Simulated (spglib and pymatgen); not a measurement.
SmGa5Co: one structure

```
SmGa5Co
1.0
    4.20975     0.00000     0.00000
    0.00000     4.20975     0.00000
    0.00000     0.00000     6.85633
Sm Ga Co
1 5 1
Cartesian
  0.00000   0.00000   0.00000
  2.10487   2.10487   0.00000
  0.00000   2.10487   2.15906
  0.00000   2.10487   4.69727
  2.10487   0.00000   2.15906
  2.10487   0.00000   4.69727
  0.00000   0.00000   3.42816
```

Problem. Determine the space group and list the independent atoms.

Solution. Tetragonal, point group 4/mmm, Pearson symbol tP7; the primitive cell holds 7 atoms. Sites, in one of the equivalent choices of origin:

Space group P4/mmm (No. 123); a = b = 4.2097 Å, c = 6.8563 Å, α = β = γ = 90.00°

```csv
atom,site,symmetry,x,y,z
Sm,1a,4/mmm,0.0000,0.0000,0.0000
Ga,1c,4/mmm,0.5000,0.5000,0.0000
Ga,4i,2mm.,0.0000,0.5000,0.3149
Co,1b,4/mmm,0.0000,0.0000,0.5000
```

Coordinates from mp-19988 of the Materials Project (computed, not measured). Analysis: spglib and pymatgen, 0.01 Å.
